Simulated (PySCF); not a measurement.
Gas-phase reaction: Sb2 + 3 C2H4 = 2 SbH3 + 3 C2H2 (acetylene)

Energies from PySCF, thermal terms from the rigid-rotor harmonic-oscillator model, ideal gas at 1 bar. † marks an energy on the PBE0/def2-TZVP geometry and frequencies; other levels use their own. CCSD(T) freezes the core. All species are closed-shell singlets. Sb: scalar-relativistic def2 core potential, no spin-orbit coupling. CCSD(T) isn't extrapolated to the basis-set limit; its ΔH°(298 K) is 583.0 kJ in def2-SVP and 541.7 kJ in def2-TZVPP. The harmonic model lacks anharmonicity and excited electronic states, which grow with temperature; levels with a mode under 35 cm⁻¹ are left out.

ΔH° and ΔS° at 298 K: BLYP/def2-TZVP† 530 kJ, 153 J/K; CCSD(T)/def2-TZVPP† 542 kJ, 153 J/K; HF/def2-TZVP† 504 kJ, 153 J/K; PBE0/def2-TZVP 585 kJ, 153 J/K.

**Question.** With the heat capacities included, give log10 K (1 bar) at 600, 800, 1200, 1400, 1800 K from BLYP/def2-TZVP†, CCSD(T)/def2-TZVPP†, HF/def2-TZVP†, PBE0/def2-TZVP.

**Answer.** 
```
T (K)  BLYP/def2-TZVP†  CCSD(T)/def2-TZVPP†  HF/def2-TZVP†  PBE0/def2-TZVP
-----  ---------------  -------------------  -------------  --------------
600              -37.6                -38.7          -35.4           -42.4
800              -25.7                -26.5          -24.1           -29.3
1200             -13.6                -14.2          -12.5           -16.0
1400             -10.2                -10.6           -9.2           -12.2
1800              -5.5                 -5.8           -4.7            -7.1
```
